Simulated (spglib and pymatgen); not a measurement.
Simulated powder pattern, Cu Kα, λ = 1.54184 Å (kinematic, ideal powder, no thermal factors, no anomalous dispersion; the 14 strongest lines at most, above 1 %, up to 2θ = 90°):

| 2θ (°) | I/Imax (%) |
|---|---|
| 28.23 | 27 |
| 29.64 | 53 |
| 30.99 | 55 |
| 32.29 | 32 |
| 37.08 | 100 |
| 38.20 | 64 |
| 41.39 | 40 |
| 51.73 | 17 |
| 53.45 | 13 |
| 55.13 | 13 |
| 59.19 | 34 |
| 61.54 | 13 |
| 69.05 | 33 |
| 72.65 | 16 |

**Question.** Pick the candidate that matches the pattern.
A. KHg3, I4/mmm (No. 139), a = b = 5.0995 Å, c = 9.1413 Å, α = β = γ = 90.00°
B. BaHg11, Pm-3m (No. 221), a = b = c = 9.9959 Å, α = β = γ = 90.00°
C. NaHg3, Pm-3m (No. 221), a = b = c = 4.6406 Å, α = β = γ = 90.00°
D. Ba3Sr, I4/mmm (No. 139), a = b = 6.3052 Å, c = 13.0334 Å, α = β = γ = 90.00°

**Answer.** B, BaHg11, Pm-3m (No. 221), a = b = c = 9.9959 Å, α = β = γ = 90.00°

Other candidates: Ba3Sr, DFT-relaxed, Materials Project mp-1183345; KHg3, DFT-relaxed, Materials Project mp-1185042; NaHg3, DFT-relaxed, Materials Project mp-1186137.

Coordinates from mp-1600 of the Materials Project (computed, not measured). Worked out with spglib and pymatgen to 0.01 Å.
